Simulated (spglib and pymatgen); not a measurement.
# Pr(FeSi)₂ in I4/mmm

Space group I4/mmm (No. 139); a = b = 4.018 Å, c = 9.802 Å, α = β = γ = 90.00°

```json
[
 {"atom": "Pr", "site": "2a", "symmetry": "4/mmm", "x": "0.0000", "y": "0.0000", "z": "0.0000"},
 {"atom": "Fe", "site": "4d", "symmetry": "-4m2", "x": "0.0000", "y": "0.5000", "z": "0.2500"},
 {"atom": "Si", "site": "4e", "symmetry": "4mm", "x": "0.0000", "y": "0.0000", "z": "0.3546"}
]
```

What layers does a cut along (100) meet, and what is the surface unit cell?

Surface mesh 4.018 Å × 9.802 Å, angle 90.0°, area 39.38 Å². The stacking repeats (up to a lateral shift) every 2.009 Å. Layers (atoms within 0.1 Å grouped), per mesh:

| layer | height (Å) | atoms | gap to next (Å) |
|---|---|---|---|
| 1 | 0.00 | Fe2 Pr Si2 | 2.01 |

Structure: Materials Project mp-5627, relaxed with DFT. (spglib and pymatgen; tolerance 0.01 Å.)
